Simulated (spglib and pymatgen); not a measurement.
```cif
data_Al9Tb2Zr
_chemical_formula_sum 'Tb2 Zr1 Al9'
_space_group_name_H-M_alt 'P4/mmm'
_space_group_IT_number 123
_space_group_name_Hall '-P 4 2'
_cell_length_a 4.22321
_cell_length_b 4.22321
_cell_length_c 12.62993
_cell_angle_alpha 90.000
_cell_angle_beta 90.000
_cell_angle_gamma 90.000
loop_
_atom_site_label
_atom_site_type_symbol
_atom_site_symmetry_multiplicity
_atom_site_Wyckoff_symbol
_atom_site_fract_x
_atom_site_fract_y
_atom_site_fract_z
_atom_site_occupancy
Tb1 Tb 2 g 0.00000 0.00000 0.32904 1
Zr1 Zr 1 a 0.00000 0.00000 0.00000 1
Al1 Al 1 c 0.50000 0.50000 0.00000 1
Al2 Al 2 h 0.50000 0.50000 0.33200 1
Al3 Al 4 i 0.00000 0.50000 0.15930 1
Al4 Al 2 e 0.00000 0.50000 0.50000 1
```

Task: Decompose the zone-centre vibrations into irreducible representations and say which are IR or Raman active.

Result: Point group 4/mmm, 12 atoms in the primitive cell, 36 modes. Γ = 3A1g + B1g + 4Eg + 6A2u + 2B2u + 8Eu. Acoustic: A2u + Eu. IR active: 5A2u + 7Eu. Raman active: 3A1g + B1g + 4Eg. Silent: 2B2u. (Labels as in phonopy's character tables, standard setting.)…

Structure: Materials Project mp-1217690, relaxed with DFT. Analysis: spglib and pymatgen, 0.01 Å.
